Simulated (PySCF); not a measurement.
CF3I, singlet, geometry from GFN2-xTB of the parent state (core potentials on I); M062X/def2-SV(P) (PySCF).

Here is a job for PySCF.
```python
from pyscf import gto, scf, dft

mol = gto.M(
    atom='''
F    -1.79775199    1.18889649   -0.24030352
C    -1.51379715   -0.03285996   -0.03914968
F    -1.79645323   -0.48453101    1.11405492
F    -1.73419829   -0.82002900   -1.01155405
I     1.07619650    0.02336097    0.02783249
''',
    basis='def2-sv(p)',
    ecp={'I': 'def2-sv(p)'},
    verbose=4,
)

mf = dft.RKS(mol)
mf.xc = 'm062x'
mf.kernel()
mf.analyze()
```

What the program printed (banner, timings and long lists left out):

```
PySCF version 2.14.0

[INPUT] verbose = 4
[INPUT] num. atoms = 5
[INPUT] num. electrons = 58
[INPUT] charge = 0
[INPUT] spin (= nelec alpha-beta = 2S) = 0
[INPUT] symmetry False subgroup None
[INPUT] Mole.unit = angstrom
[INPUT] Symbol           X                Y                Z      unit          X                Y                Z       unit  Magmom
[INPUT]  1 F     -1.797751990000   1.188896490000  -0.240303520000 AA   -3.397258900992   2.246688756557  -0.454107839569 Bohr   0.0
[INPUT]  2 C     -1.513797150000  -0.032859960000  -0.039149680000 AA   -2.860662021647  -0.062096324864  -0.073982173064 Bohr   0.0
[INPUT]  3 F     -1.796453230000  -0.484531010000   1.114054920000 AA   -3.394804600290  -0.915630907759   2.105258686524 Bohr   0.0
[INPUT]  4 F     -1.734198290000  -0.820029000000  -1.011554050000 AA   -3.277159813789  -1.549630224201  -1.911560114695 Bohr   0.0
[INPUT]  5 I      1.076196500000   0.023360970000   0.027832490000 AA    2.033716641215   0.044145835304   0.052595783465 Bohr   0.0

nuclear repulsion = 272.591480261444
number of shells = 34
number of NR pGTOs = 157
number of NR cGTOs = 82
basis = def2-sv(p)
ecp = {'I': 'def2-sv(p)'}

******** <class 'pyscf.dft.rks.RKS'> ********
method = RKS
initial guess = minao
damping factor = 0
level_shift factor = 0
DIIS = <class 'pyscf.scf.diis.CDIIS'>
diis_start_cycle = 1
diis_space = 8
diis_damp = 0
SCF conv_tol = 1e-09
SCF conv_tol_grad = None
SCF max_cycles = 50
direct_scf = True
direct_scf_tol = 1e-13
XC library pyscf.dft.libxc version 7.1.2
    S. Lehtola, C. Steigemann, M. J. T. Oliveira, and M. A. L. Marques,  SoftwareX 7, 1–5 (2018)
XC functionals = m062x
    Y. Zhao and D. G. Truhlar,  Theor. Chem. Acc. 120, 215 (2008)
    Y. Zhao and D. G. Truhlar,  Theor. Chem. Acc. 120, 215 (2008)
radial grids:
    Treutler-Ahlrichs [JCP 102, 346 (1995); DOI:10.1063/1.469408] (M4) radial grids

becke partition: Becke, JCP 88, 2547 (1988); DOI:10.1063/1.454033
pruning grids: <function nwchem_prune>
grids dens level: 3
symmetrized grids: False
atomic radii adjust function: <function treutler_atomic_radii_adjust>
small_rho_cutoff = 0
Set gradient conv threshold to 3.16228e-05
Initial guess from minao.
tot grids = 78864
init E= -604.359558318879
  HOMO = -0.817906235815105  LUMO = -0.519421379338873  gap/eV = 8.12219
cycle= 1 E= -633.339225017996  delta_E=  -29  |g|= 2.73  |ddm|= 8.14

WARN: HOMO 0.00858096631949041 == LUMO 0.00859236188765254

cycle= 2 E= -629.79231145997  delta_E= 3.55  |g|= 4.01  |ddm|= 9.76
  HOMO = -0.276123429047067  LUMO = 0.0810333229767828  gap/eV = 9.71873
cycle= 3 E= -634.561333121627  delta_E= -4.77  |g|= 0.985  |ddm|=    8
  HOMO = -0.28349501067527  LUMO = -0.140196843059009  gap/eV = 3.89934
cycle= 4 E= -634.827929549859  delta_E= -0.267  |g|= 0.239  |ddm|= 1.51
  HOMO = -0.290190494986466  LUMO = -0.0745651391547426  gap/eV = 5.86746
cycle= 5 E= -634.841277534963  delta_E= -0.0133  |g|= 0.0695  |ddm|= 0.273
  HOMO = -0.303181303557783  LUMO = -0.0744107708845938  gap/eV = 6.22516
cycle= 6 E= -634.842257975272  delta_E= -0.00098  |g|= 0.0267  |ddm|= 0.0748
  HOMO = -0.307907686466609  LUMO = -0.0726977734419307  gap/eV = 6.40039
cycle= 7 E= -634.842470775134  delta_E= -0.000213  |g|= 0.00821  |ddm|= 0.0425
  HOMO = -0.307334930261993  LUMO = -0.0716941639496618  gap/eV = 6.41211
cycle= 8 E= -634.842479919412  delta_E= -9.14e-06  |g|= 0.00341  |ddm|= 0.0071
  HOMO = -0.306927913311397  LUMO = -0.0717277256431466  gap/eV = 6.40012
cycle= 9 E= -634.8424829389  delta_E= -3.02e-06  |g|= 0.000368  |ddm|= 0.00399
  HOMO = -0.306944576740729  LUMO = -0.0717427515469815  gap/eV = 6.40017
cycle= 10 E= -634.842482974606  delta_E= -3.57e-08  |g|= 0.000128  |ddm|= 0.000568
  HOMO = -0.30693630434467  LUMO = -0.0717427560358104  gap/eV = 6.39994
cycle= 11 E= -634.842482977328  delta_E= -2.72e-09  |g|= 5.14e-05  |ddm|= 0.000115
  HOMO = -0.306935826249504  LUMO = -0.071749249741444  gap/eV = 6.39975
cycle= 12 E= -634.842482977874  delta_E= -5.46e-10  |g|= 3.67e-06  |ddm|= 5.23e-05
  HOMO = -0.306935937881247  LUMO = -0.0717483737042066  gap/eV = 6.39978
Extra cycle  E= -634.84248297788  delta_E= -5.8e-12  |g|= 2.94e-06  |ddm|= 7.62e-06
converged SCF energy = -634.84248297788
**** SCF Summaries ****
Total Energy =                        -634.842482977880081
Nuclear Repulsion Energy =             272.591480261443508
One-electron Energy =                -1527.832811838903581
Two-electron Energy =                  620.398848599579992
Two-electron Coulomb Energy =          679.196455158074059
DFT Exchange-Correlation Energy =      -58.797606558494067
HOMO-LUMO gap [eV] =                     6.399779595924956
**** MO energy ****
MO #1   energy= -25.3654524820269  occ= 2
MO #2   energy= -25.365441720701   occ= 2
MO #3   energy= -25.3654075246794  occ= 2
MO #4   energy= -10.9071631729651  occ= 2
MO #5   energy= -7.08313951085848  occ= 2
MO #6   energy= -5.07805234975218  occ= 2
MO #7   energy= -5.06587979970964  occ= 2
MO #8   energy= -5.06587896301874  occ= 2
MO #9   energy= -2.04561906662775  occ= 2
MO #10  energy= -2.04191716454426  occ= 2
MO #11  energy= -2.04191636656713  occ= 2
MO #12  energy= -2.03194059045394  occ= 2
MO #13  energy= -2.03194014990831  occ= 2
MO #14  energy= -1.54743109608972  occ= 2
MO #15  energy= -1.45061464350269  occ= 2
MO #16  energy= -1.45058949964972  occ= 2
MO #17  energy= -0.864889590394323 occ= 2
MO #18  energy= -0.783151260132527 occ= 2
MO #19  energy= -0.783135320059115 occ= 2
MO #20  energy= -0.778147237450767 occ= 2
MO #21  energy= -0.715315515046637 occ= 2
MO #22  energy= -0.642456816503074 occ= 2
MO #23  energy= -0.642389386727518 occ= 2
MO #24  energy= -0.615691293655475 occ= 2
MO #25  energy= -0.615651377107886 occ= 2
MO #26  energy= -0.586897638692097 occ= 2
MO #27  energy= -0.353563968261099 occ= 2
MO #28  energy= -0.306938180127779 occ= 2
MO #29  energy= -0.306935937881247 occ= 2
MO #30  energy= -0.0717483737042066 occ= 0
MO #31  energy= 0.159461698492507  occ= 0
MO #32  energy= 0.234770042012498  occ= 0
MO #33  energy= 0.234788482011384  occ= 0
MO #34  energy= 0.329950221321141  occ= 0
MO #35  energy= 0.385024893397883  occ= 0
MO #36  energy= 0.406836031826292  occ= 0
MO #37  energy= 0.425930009318863  occ= 0
Dipole moment(X, Y, Z, Debye): -2.88662, -0.06270, -0.07503
```
